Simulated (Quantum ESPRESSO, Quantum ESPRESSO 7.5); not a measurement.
**2H-WSe2 on 2H-MoS2, AA' stacking, stepped through the field along the normal**

Wanted: a table for 2H-WSe2 on 2H-MoS2, AA' stacking against the field along the normal, and what can be fitted to it.

Calculated with Quantum ESPRESSO 7.5; plane-wave DFT, PBE, GBRV ultrasoft pseudopotentials (geometry by pw.x at PBE-D3(BJ), GBRV ultrasoft).

### Step 1. The structure

The cell holds 6 atoms: 2 S, 1 Mo, 2 Se and 1 W. Cell: a = 3.250 Å, b = 3.250 Å, c = 27.203 Å, α = 90.0°, β = 90.0°, γ = 120.0°. Vacuum lies along c.

Set-up: Cell and atoms are relaxed without a field with a D3(BJ) correction and then held. Sawtooth field with dipole correction, 17 Å of vacuum in the starting cell, Fermi-Dirac smearing of 0.002 Ry; bands along a path at each field.

Members -0.05, 0.1, -0.1, 0.2, -0.2, 0.3 and -0.3 took the same steps and show in the table alone.

### Step 2. Relaxing cell and ions of the reference

What the set-up leaves free in this member is relaxed.

ref.relax.in reads:

```
&control
  prefix = 'ref.relax'
  outdir = './out'
  pseudo_dir = './pseudo'
  nstep = 80
  forc_conv_thr = 0.0004
  calculation = 'vc-relax'
  etot_conv_thr = 1e-06
/
&system
  ibrav = 0
  nat = 6
  ntyp = 4
  ecutwfc = 50
  ecutrho = 250
  vdw_corr = 'grimme-d3'
  dftd3_version = 4
  occupations = 'smearing'
  smearing = 'fd'
  degauss = 0.004
/
&electrons
  conv_thr = 1e-09
  mixing_beta = 0.4
  electron_maxstep = 120
  mixing_mode = 'plain'
/
&ions
/
&cell
  cell_dofree = '2Dxy'
  press_conv_thr = 0.3
/
ATOMIC_SPECIES
  S   32.0600  s_pbe_v1.4.uspp.F.UPF
  Mo  95.9500  mo_pbe_v1.uspp.F.UPF
  Se  78.9710  se_pbe_v1.uspp.F.UPF
  W   183.8400  w_pbe_v1.2.uspp.F.UPF
CELL_PARAMETERS angstrom
  3.25000000000000 0.00000000000000 0.00000000000000
  -1.62500000000000 2.81458256229943 0.00000000000000
  0.00000000000000 0.00000000000000 27.20294567190449
ATOMIC_POSITIONS crystal
  S   0.333333333300 0.666666666700 0.312466160927
  Mo  0.000000000000 0.000000000000 0.372433889741
  S   0.333333333300 0.666666666700 0.432401618555
  Se  0.000000000000 0.000000000000 0.550035937963
  W   0.333333333300 0.666666666700 0.618784888518
  Se  0.000000000000 0.000000000000 0.687533839073
K_POINTS automatic
  12 12 1 0 0 0
```

Launch:

```bash
> OMP_NUM_THREADS=1 mpirun -n 4 pw.x -nk 4 -in ref.relax.in > ref.relax.out
```

The log of the run:

```text
Program PWSCF v.7.5 starts
[citation notice left out]

     Parallel version (MPI & OpenMP), running on       4 processor cores
     Number of MPI processes:                 4
     Threads/MPI process:                     1

     MPI processes distributed on     1 nodes
[...]
Current dimensions of program PWSCF are:
     Max number of different atomic species (ntypx) = 10
     Max number of k-points (npk) =  40000
     Max angular momentum in pseudopotentials (lmaxx) =  4
     Message from routine setup:
     using ibrav=0 with symmetry is DISCOURAGED, use correct ibrav instead

     K-points division:     npool     =       4
     Subspace diagonalization in iterative solution of the eigenvalue problem:
     a serial algorithm will be used

     G-vector sticks info
     --------------------
     sticks:   dense  smooth     PW     G-vecs:    dense   smooth      PW
     Sum         649     511    163               112135    80109   13249

     Using Slab Decomposition

     bravais-lattice index     =            0
     lattice parameter (alat)  =       6.1416  a.u.
     unit-cell volume          =    1679.2289 (a.u.)^3
     number of atoms/cell      =            6
     number of atomic types    =            4
     number of electrons       =        52.00
     number of Kohn-Sham states=           31
     kinetic-energy cutoff     =      50.0000  Ry
     charge density cutoff     =     250.0000  Ry
     scf convergence threshold =      1.0E-09
     mixing beta               =       0.4000
     number of iterations used =            8  plain     mixing
     energy convergence thresh.=      1.0E-06
     force convergence thresh. =      4.0E-04
     press convergence thresh. =      3.0E-01
     Exchange-correlation= SLA  PW   PBE  PBE
                           (   1   4   3   4   0   0   0)
     nstep                     =           80

     celldm(1)=   6.141610  celldm(2)=   0.000000  celldm(3)=   0.000000
     celldm(4)=   0.000000  celldm(5)=   0.000000  celldm(6)=   0.000000

     crystal axes: (cart. coord. in units of alat)
               a(1) = (   1.000000   0.000000   0.000000 )
               a(2) = (  -0.500000   0.866025   0.000000 )
               a(3) = (   0.000000   0.000000   8.370137 )

     reciprocal axes: (cart. coord. in units 2 pi/alat)
               b(1) = (  1.000000  0.577350 -0.000000 )
               b(2) = (  0.000000  1.154701  0.000000 )
               b(3) = (  0.000000 -0.000000  0.119472 )

     PseudoPot. # 1 for S  read from file:
     ./pseudo/s_pbe_v1.4.uspp.F.UPF
     Pseudo is Ultrasoft + core correction, Zval =  6.0
     Generated by new atomic code, or converted to UPF format
     Using radial grid of  907 points,  6 beta functions with:
                l(1) =   0
                l(2) =   0
                l(3) =   1
                l(4) =   1
                l(5) =   2
                l(6) =   2
     Q(r) pseudized with  8 coefficients,  rinner =    1.300   1.300   1.300
                                                       1.300   1.300

     PseudoPot. # 2 for Mo read from file:
     ./pseudo/mo_pbe_v1.uspp.F.UPF
     Pseudo is Ultrasoft + core correction, Zval = 14.0
     Generated by new atomic code, or converted to UPF format
     Using radial grid of  889 points,  6 beta functions with:
                l(1) =   0
                l(2) =   0
                l(3) =   1
                l(4) =   1
                l(5) =   2
                l(6) =   2
     Q(r) pseudized with  6 coefficients,  rinner =    1.000   1.000   1.000
                                                       1.000   1.000

     PseudoPot. # 3 for Se read from file:
     ./pseudo/se_pbe_v1.uspp.F.UPF
     Pseudo is Ultrasoft + core correction, Zval =  6.0
     Generated by new atomic code, or converted to UPF format
     Using radial grid of  877 points,  6 beta functions with:
                l(1) =   0
                l(2) =   0
                l(3) =   1
                l(4) =   1
                l(5) =   2
                l(6) =   2
     Q(r) pseudized with  8 coefficients,  rinner =    1.300   1.300   1.300
                                                       1.300   1.300

     PseudoPot. # 4 for W  read from file:
     ./pseudo/w_pbe_v1.2.uspp.F.UPF
     Pseudo is Ultrasoft + core correction, Zval = 14.0
     Generated by new atomic code, or converted to UPF format
     Using radial grid of  923 points,  8 beta functions with:
                l(1) =   0
                l(2) =   0
                l(3) =   0
                l(4) =   1
                l(5) =   1
                l(6) =   2
                l(7) =   2
                l(8) =   3
     Q(r) pseudized with  6 coefficients,  rinner =    1.350   1.350   1.350
                                                       1.350   1.350   1.350
                                                       1.350

     atomic species   valence    mass     pseudopotential
     S                 6.00    32.06000     S ( 1.00)
     Mo               14.00    95.95000     Mo( 1.00)
     Se                6.00    78.97100     Se( 1.00)
     W                14.00   183.84000     W ( 1.00)

      6 Sym. Ops. (no inversion) found

   Cartesian axes

     site n.     atom                  positions (alat units)
         1        S      tau(   1) = (  -0.0000000   0.5773503   2.6153846  )
         2        Mo     tau(   2) = (   0.0000000   0.0000000   3.1173227  )
         3        S      tau(   3) = (  -0.0000000   0.5773503   3.6192608  )
         4        Se     tau(   4) = (   0.0000000   0.0000000   4.6038762  )
         5        W      tau(   5) = (  -0.0000000   0.5773503   5.1793144  )
         6        Se     tau(   6) = (   0.0000000   0.0000000   5.7547525  )

     --------------------------------------------
     DFT-D3 Dispersion Correction (3-body terms):
     --------------------------------------------
       Reference C6 values for interpolation:

         atom   Coordination number   C6
         S          0.000           268.01
         S          0.995           261.99
         S          1.990           251.62
         Se         0.000           427.35
         Se         0.990           427.57
         Se         1.981           421.05
         Mo         0.000          1691.79
         Mo         1.942          1004.01
         Mo        11.056           674.22
         W          0.000          1628.72
         W          1.929          1086.81
         W         10.915           796.19

       Values used:

         atom   Coordination number  R0_AB[au]  C6      C8
[...]
Computing stress (Cartesian axis) and pressure

     negative rho (up, down):  7.096E-02 0.000E+00
          total   stress  (Ry/bohr**3)                   (kbar)     P=      -37.51
  -0.00016277   0.00000000   0.00000000          -23.94        0.00        0.00
   0.00000000  -0.00016277   0.00000000            0.00      -23.94        0.00
  -0.00000000  -0.00000000  -0.00043940           -0.00       -0.00      -64.64

     Energy error            =      2.5E-02 Ry
     Gradient error          =      6.7E-02 Ry/Bohr
     Cell gradient error     =      2.4E+01 kbar

     number of scf cycles    =   2
     number of bfgs steps    =   1

     enthalpy           old  =    -434.3089445219 Ry
     enthalpy           new  =    -434.3339380526 Ry

     CASE: enthalpy          _new < enthalpy          _old

     new trust radius        =       0.1016452205 bohr
     new conv_thr            =       0.0000000010 Ry

     new unit-cell volume =   1636.38089 a.u.^3 (   242.48663 Ang^3 )
     density =      3.43666 g/cm^3

CELL_PARAMETERS (angstrom)
   3.208267829   0.000000000   0.000000000
  -1.604133914   2.778441442   0.000000000
   0.000000000   0.000000000  27.202945672

ATOMIC_POSITIONS (crystal)
S                0.3333333333        0.6666666667        0.3147978629
Mo               0.0000000000        0.0000000000        0.3724802004
S                0.3333333333        0.6666666667        0.4301863803
Se               0.0000000000        0.0000000000        0.5536827849
W                0.3333333333        0.6666666667        0.6187501091
Se               0.0000000000        0.0000000000        0.6837589971

[...]
NEW-OLD atomic charge density approx. for the potential
     New effective cutoffs (rho, wfc):  256.00   51.29

     negative rho (up, down):  7.068E-02 0.000E+00

     total cpu time spent up to now is      135.7 secs

     per-process dynamical memory:   153.6 Mb

     Self-consistent Calculation

     iteration #  1     ecut=    50.00 Ry     beta= 0.40
     Davidson diagonalization with overlap
     ethr =  1.00E-06,  avg # of iterations = 10.1

     negative rho (up, down):  7.071E-02 0.000E+00

     total cpu time spent up to now is      143.3 secs

     total energy              =    -434.34744990 Ry
     estimated scf accuracy    <       0.00380015 Ry

[...]
iteration # 13     ecut=    50.00 Ry     beta= 0.40
[...]
negative rho (up, down):  7.069E-02 0.000E+00

[...]
End of self-consistent calculation

[...]
the Fermi energy is     2.9084 ev

!    total energy              =    -434.34896054 Ry
     estimated scf accuracy    <          3.7E-10 Ry
     smearing contrib. (-TS)   =      -0.00000439 Ry
     internal energy E=F+TS    =    -434.34895615 Ry

     The total energy is F=E-TS. E is the sum of the following terms:
     one-electron contribution =   -2895.41069402 Ry
     hartree contribution      =    1453.47832880 Ry
     xc contribution           =    -136.95134167 Ry
     ewald contribution        =    1144.69283178 Ry
     DFT-D3 Dispersion         =      -0.15808104 Ry

     convergence has been achieved in  13 iterations

     negative rho (up, down):  7.069E-02 0.000E+00

     Forces acting on atoms (cartesian axes, Ry/au):

     atom    1 type  1   force =     0.00000000   -0.00000000    0.01486793
     atom    2 type  2   force =     0.00000000    0.00000000    0.00139066
     atom    3 type  1   force =     0.00000000    0.00000000   -0.01244452
     atom    4 type  3   force =     0.00000000    0.00000000    0.03164237
     atom    5 type  4   force =     0.00000000    0.00000000   -0.00151052
     atom    6 type  3   force =     0.00000000    0.00000000   -0.03394593

     Total force =     0.050336     Total SCF correction =     0.000083

     Computing stress (Cartesian axis) and pressure

     negative rho (up, down):  7.069E-02 0.000E+00
          total   stress  (Ry/bohr**3)                   (kbar)     P=      -14.76
  -0.00004234   0.00000000   0.00000000           -6.23        0.00        0.00
  -0.00000000  -0.00004234   0.00000000           -0.00       -6.23        0.00
   0.00000000   0.00000000  -0.00021623            0.00        0.00      -31.81

     Energy error            =      1.5E-02 Ry
     Gradient error          =      3.4E-02 Ry/Bohr
     Cell gradient error     =      6.2E+00 kbar

     number of scf cycles    =   3
     number of bfgs steps    =   2

     enthalpy           old  =    -434.3339380526 Ry
     enthalpy           new  =    -434.3489605392 Ry

     CASE: enthalpy          _new < enthalpy          _old

     new trust radius        =       0.0882699627 bohr
     new conv_thr            =       0.0000000008 Ry

     new unit-cell volume =   1624.50008 a.u.^3 (   240.72608 Ang^3 )
     density =      3.46180 g/cm^3

CELL_PARAMETERS (angstrom)
   3.196599923   0.000000000   0.000000000
  -1.598299962   2.768336739   0.000000000
   0.000000000   0.000000000  27.202945672

ATOMIC_POSITIONS (crystal)
S                0.3333333333        0.6666666667        0.3156314697
Mo               0.0000000000        0.0000000000        0.3725373182
S                0.3333333333        0.6666666667        0.4294543900
Se               0.0000000000        0.0000000000        0.5553008357
W                0.3333333333        0.6666666667        0.6186904342
Se               0.0000000000        0.0000000000        0.6820418870

[...]
NEW-OLD atomic charge density approx. for the potential
     New effective cutoffs (rho, wfc):  257.84   51.66

     negative rho (up, down):  7.045E-02 0.000E+00

     total cpu time spent up to now is      189.4 secs

     per-process dynamical memory:   153.6 Mb

[...]
!    total energy              =    -434.35226612 Ry
[...]
Total force =     0.007007     Total SCF correction =     0.000093
[...]
number of bfgs steps    =   3
[...]
new trust radius        =       0.0112385533 bohr
[...]
!    total energy              =    -434.35250047 Ry
[...]
Total force =     0.005714     Total SCF correction =     0.000028
[...]
number of bfgs steps    =   4
[...]
new trust radius        =       0.0123624086 bohr
[...]
!    total energy              =    -434.35268907 Ry
[...]
Total force =     0.005281     Total SCF correction =     0.000019
[...]
number of bfgs steps    =   5
[...]
new trust radius        =       0.0185436129 bohr
[...]
Total force =     0.019808     Total SCF correction =     0.000104
[...]
number of bfgs steps    =  15
[...]
new trust radius        =       0.1496833295 bohr
[...]
!    total energy              =    -434.35444614 Ry
[...]
Total force =     0.019018     Total SCF correction =     0.000073
[...]
number of bfgs steps    =  16
[...]
new trust radius        =       0.0127074962 bohr
[...]
Self-consistent Calculation

     iteration #  1     ecut=    50.00 Ry     beta= 0.40
     Davidson diagonalization with overlap
     ethr =  1.00E-06,  avg # of iterations =  5.0

     Threshold (ethr) on eigenvalues was too large:
     Diagonalizing with lowered threshold

     Davidson diagonalization with overlap
     ethr =  1.83E-08,  avg # of iterations =  4.2

     negative rho (up, down):  7.107E-02 0.000E+00

     total cpu time spent up to now is      894.6 secs

     total energy              =    -434.35471077 Ry
     estimated scf accuracy    <       0.00001384 Ry

[...]
iteration #  8     ecut=    50.00 Ry     beta= 0.40
[...]
[key lines of the parts left out:]
total energy              =    -434.35471440 Ry
the Fermi energy is     2.7289 ev
```

It took 19 min on 4 MPI ranks of Arm Neoverse V2, shared host; peak memory 1.4 GiB.

Step by step:

| step | energy less that of the first step (eV) | largest force (eV/Å) | volume (Å³) |
| --- | --- | --- | --- |
| 1 | 0.0000 | 2.3758 | 248.84 |
| 2 | -0.3401 | 1.7177 | 245.52 |
| 3 | -0.5444 | 0.8728 | 242.49 |
| 4 | -0.5894 | 0.1445 | 240.73 |
| 5 | -0.5926 | 0.1144 | 241.40 |
| 6 | -0.5952 | 0.1057 | 242.14 |
| 7 | -0.5975 | 0.0995 | 243.25 |
| 8 | -0.5981 | 0.0890 | 243.81 |
| 9 | -0.5986 | 0.0633 | 244.10 |
| 10 | -0.5990 | 0.0631 | 244.25 |
| 11 | -0.5996 | 0.0905 | 244.38 |
| 12 | -0.6005 | 0.1441 | 244.49 |
| 13 | -0.6020 | 0.2038 | 244.59 |
| 14 | -0.6043 | 0.2657 | 244.67 |
| 15 | -0.6079 | 0.3237 | 244.73 |
| 16 | -0.6133 | 0.3600 | 244.74 |
| 17 | -0.6191 | 0.3152 | 244.60 |
| 18 | -0.6227 | 0.2089 | 244.36 |
| 19 | -0.6247 | 0.1231 | 244.21 |
| 20 | -0.6257 | 0.0017 | 244.03 |
| 21 | -0.6257 | 0.0004 | 244.04 |
| 22 | -0.6244 | 0.0014 | 244.04 |

| cell as run | before | after | change |
| --- | --- | --- | --- |
| a (Å) | 3.250 | 3.219 | -1.0 % |
| b (Å) | 3.250 | 3.219 | -1.0 % |

The atoms that moved most (Å, along periodic axes as changes of fractional coordinates times the final cell, across vacuum about the mean position):

| atom | dx | dy | dz | length |
| --- | --- | --- | --- | --- |
| Se6 | 0.000 | 0.000 | -0.373 | 0.373 |
| S1 | 0.000 | 0.000 | 0.301 | 0.301 |
| Mo2 | 0.000 | 0.000 | 0.214 | 0.214 |
| W5 | 0.000 | 0.000 | -0.214 | 0.214 |
| S3 | 0.000 | 0.000 | 0.127 | 0.127 |
| Se4 | 0.000 | 0.000 | -0.055 | 0.055 |

 The last row is no step: it is a fresh SCF in the final cell with a new plane-wave basis, +1 meV from the row before.

Numbers from this step:

```
free energy  : -5909.6986 eV
Fermi energy : 2.780 eV
```

[end of part 1 of 4]

[Logs are printed without paths, hosts, clocks, repeated set-up lines and the standing remarks that a program may print on its own settings, such as how far it seeks lower states.]

[Hosts, paths, dates, database ids (printed as entryN), source tags and the programs' standing remarks are cut or masked in the printed files.]

[Maps of the electrostatic potential energy from the unnamed code leave out the sawtooth potential of an applied field or a dipole correction, so their vacuum need not be flat; planar profiles and work functions include it.]
